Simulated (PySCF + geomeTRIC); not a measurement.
Method: TPSS-D3(BJ)/def2-SVP (PySCF + geomeTRIC). fastk is a local helper that only speeds up exchange builds. No frequencies were computed at this level.

```python
import json, numpy as np
from pyscf import gto, dft
from fastk import lowrank_exchange
atoms = """
Ti    -0.006533    -0.102549    -0.047253
Br    -2.109085     0.905144     0.403564
Br     1.141182     1.508877    -1.360530
Br     1.119630    -0.058709     2.042766
H     -0.098678    -1.531115    -0.705860
"""
def scf(charge, spin, dm0=None):
    mol = gto.M(atom=atoms, basis='def2-svp', ecp={}, charge=charge, spin=spin, verbose=3, max_memory=10080)
    mf = dft.KS(mol, xc='tpss').density_fit(auxbasis="def2-universal-jkfit")
    mf.disp = 'd3bj'
    mf.grids.level = 3
    mf.conv_tol = 1e-8
    mf.max_cycle = 120
    mf.level_shift = 0.25
    mf.kernel(dm0)
    if not mf.converged:
        mf = mf.newton().run(mf.mo_coeff, mf.mo_occ).undo_soscf()
    return mf
mf = scf(0, 0)
from pyscf.geomopt.geometric_solver import kernel as optimize
path = []
done, mol = optimize(mf, maxsteps=120, assert_convergence=False, callback=lambda env: path.append((env["energy"], bool(env["g_scanner"].converged))))
res = dict(converged=bool(done and path[-1][1]), energy=path[-1][0], path=[e for e, c in path], xyz=mol.atom_coords(unit="Angstrom").tolist(), nao=mol.nao)
json.dump(res, open("result.json", "w"))
```

Output:

```
converged SCF energy = -8571.45428379618
Geometry optimization cycle 1
SCF not converged.
cycle 1: E = -8571.45428366  dE = -8571.45  norm(grad) = 0.0711956
Geometry optimization cycle 2
converged SCF energy = -8571.46231483256
cycle 2: E = -8571.46231483  dE = -0.00803117  norm(grad) = 0.0121084
Geometry optimization cycle 3
converged SCF energy = -8571.46432193055
cycle 3: E = -8571.46432193  dE = -0.0020071  norm(grad) = 0.00643547
Geometry optimization cycle 4
converged SCF energy = -8571.46562887028
cycle 4: E = -8571.46562887  dE = -0.00130694  norm(grad) = 0.00635483
Geometry optimization cycle 5
converged SCF energy = -8571.46575586874
cycle 5: E = -8571.46575587  dE = -0.000126998  norm(grad) = 0.0024043
Geometry optimization cycle 6
converged SCF energy = -8571.46576804404
cycle 6: E = -8571.46576804  dE = -1.21753e-05  norm(grad) = 0.000198445
Geometry optimization cycle 7
converged SCF energy = -8571.46576914559
cycle 7: E = -8571.46576915  dE = -1.10155e-06  norm(grad) = 0.000378383
Geometry optimization cycle 8
converged SCF energy = -8571.46577096938
cycle 8: E = -8571.46577097  dE = -1.8238e-06  norm(grad) = 0.0015269
Geometry optimization cycle 9
converged SCF energy = -8571.46577381977
cycle 9: E = -8571.46577382  dE = -2.85038e-06  norm(grad) = 0.00158467
Geometry optimization cycle 10
converged SCF energy = -8571.46578278407
cycle 10: E = -8571.46578278  dE = -8.9643e-06  norm(grad) = 0.00077735
Geometry optimization cycle 11
converged SCF energy = -8571.46578695562
cycle 11: E = -8571.46578696  dE = -4.17156e-06  norm(grad) = 0.000327247
Geometry optimization cycle 12
converged SCF energy = -8571.46579017197
cycle 12: E = -8571.46579017  dE = -3.21634e-06  norm(grad) = 0.000279263
Geometry optimization cycle 13
converged SCF energy = -8571.46579128194
cycle 13: E = -8571.46579128  dE = -1.10997e-06  norm(grad) = 0.00102279
Geometry optimization cycle 14
converged SCF energy = -8571.46579283738
cycle 14: E = -8571.46579284  dE = -1.55544e-06  norm(grad) = 0.000514171
Geometry optimization cycle 15
converged SCF energy = -8571.46579372845
cycle 15: E = -8571.46579373  dE = -8.91076e-07  norm(grad) = 0.000415268
Geometry optimization cycle 16
converged SCF energy = -8571.46579422603
cycle 16: E = -8571.46579423  dE = -4.97583e-07  norm(grad) = 0.000184423
<class 'geometric.internal.Distance'> : 4
<class 'geometric.internal.Angle'> : 6
<class 'geometric.internal.TranslationX'> : 1
<class 'geometric.internal.TranslationY'> : 1
<class 'geometric.internal.TranslationZ'> : 1
<class 'geometric.internal.RotationA'> : 1
<class 'geometric.internal.RotationB'> : 1
<class 'geometric.internal.RotationC'> : 1
Step    0 : Gradient = 3.184e-02/6.023e-02 (rms/max) Energy = -8571.4542836623
Step    1 : Displace = 5.109e-02/1.015e-01 (rms/max) Trust = 1.000e-01 (=) Grad = 5.415e-03/1.015e-02 (rms/max) E (change) = -8571.4623148326 (-8.031e-03) Quality = 1.162
Step    2 : Displace = 6.205e-02/7.550e-02 (rms/max) Trust = 1.414e-01 (+) Grad = 2.878e-03/4.398e-03 (rms/max) E (change) = -8571.4643219306 (-2.007e-03) Quality = 1.537
Step    3 : Displace = 9.935e-02/1.141e-01 (rms/max) Trust = 2.000e-01 (+) Grad = 2.842e-03/4.473e-03 (rms/max) E (change) = -8571.4656288703 (-1.307e-03) Quality = 1.165
Step    4 : Displace = 2.705e-02/3.831e-02 (rms/max) Trust = 2.828e-01 (+) Grad = 1.075e-03/1.744e-03 (rms/max) E (change) = -8571.4657558687 (-1.270e-04) Quality = 1.144
Step    5 : Displace = 4.284e-03/7.626e-03 (rms/max) Trust = 3.000e-01 (+) Grad = 8.875e-05/1.307e-04 (rms/max) E (change) = -8571.4657680440 (-1.218e-05) Quality = 0.918
Step    6 : Displace = 9.643e-04/1.201e-03 (rms/max) Trust = 3.000e-01 (=) Grad = 1.692e-04/2.753e-04 (rms/max) E (change) = -8571.4657691456 (-1.102e-06) Quality = 0.632
Step    7 : Displace = 4.912e-03/6.088e-03 (rms/max) Trust = 3.000e-01 (=) Grad = 6.829e-04/1.195e-03 (rms/max) E (change) = -8571.4657709694 (-1.824e-06) Quality = 0.169
Step    8 : Displace = 2.453e-03/3.338e-03 (rms/max) Trust = 2.456e-03 (-) Grad = 7.087e-04/1.237e-03 (rms/max) E (change) = -8571.4657738198 (-2.850e-06) Quality = 0.290
Step    9 : Displace = 2.421e-03/3.044e-03 (rms/max) Trust = 2.456e-03 (=) Grad = 3.476e-04/5.537e-04 (rms/max) E (change) = -8571.4657827841 (-8.964e-06) Quality = 0.405
Step   10 : Displace = 2.451e-03/3.372e-03 (rms/max) Trust = 2.456e-03 (=) Grad = 1.463e-04/2.470e-04 (rms/max) E (change) = -8571.4657869556 (-4.172e-06) Quality = 1.125
Step   11 : Displace = 3.575e-03/5.325e-03 (rms/max) Trust = 3.473e-03 (+) Grad = 1.249e-04/2.081e-04 (rms/max) E (change) = -8571.4657901720 (-3.216e-06) Quality = 0.765
Step   12 : Displace = 4.353e-03/6.192e-03 (rms/max) Trust = 4.912e-03 (+) Grad = 4.574e-04/7.947e-04 (rms/max) E (change) = -8571.4657912819 (-1.110e-06) Quality = 0.077
Step   13 : Displace = 8.437e-04/1.167e-03 (rms/max) Trust = 2.177e-03 (-) Grad = 2.273e-04/3.905e-04 (rms/max) E (change) = -8571.4657928374 (-1.555e-06) Quality = 1.018
Step   14 : Displace = 2.229e-03/2.704e-03 (rms/max) Trust = 3.078e-03 (+) Grad = 1.823e-04/3.085e-04 (rms/max) E (change) = -8571.4657937285 (-8.911e-07) Quality = 0.607
Step   15 : Displace = 8.771e-04/1.317e-03 (rms/max) Trust = 3.078e-03 (=) Grad = 7.555e-05/1.282e-04 (rms/max) E (change) = -8571.4657942260 (-4.976e-07) Quality = 1.531
Converged! =D
```

Cost: about 15 core-minutes (a rough figure).
